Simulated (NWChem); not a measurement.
Species: CH3Cl2Sn cation; SMILES [Sn+]([CH3])([Cl])[Cl]

Program: NWChem. Geometry: optimised at PBE0/def2-SVP. def2 effective core potentials on Sn; no spin-orbit coupling. Level B3LYP/def2-SVP: energy and gradient on several grids; changes count from the extra-fine grid, which is no exact limit either.

```json
[
 {"grid": "xcoarse", "size of the energy change (μHa)": "900", "largest change of a gradient component (μHa/bohr)": "600"},
 {"grid": "coarse", "size of the energy change (μHa)": "30", "largest change of a gradient component (μHa/bohr)": "400"},
 {"grid": "medium", "size of the energy change (μHa)": "< 10", "largest change of a gradient component (μHa/bohr)": "50"},
 {"grid": "fine", "size of the energy change (μHa)": "< 10", "largest change of a gradient component (μHa/bohr)": "< 30"},
 {"grid": "xfine", "size of the energy change (μHa)": "< 10", "largest change of a gradient component (μHa/bohr)": "< 30"}
]
```
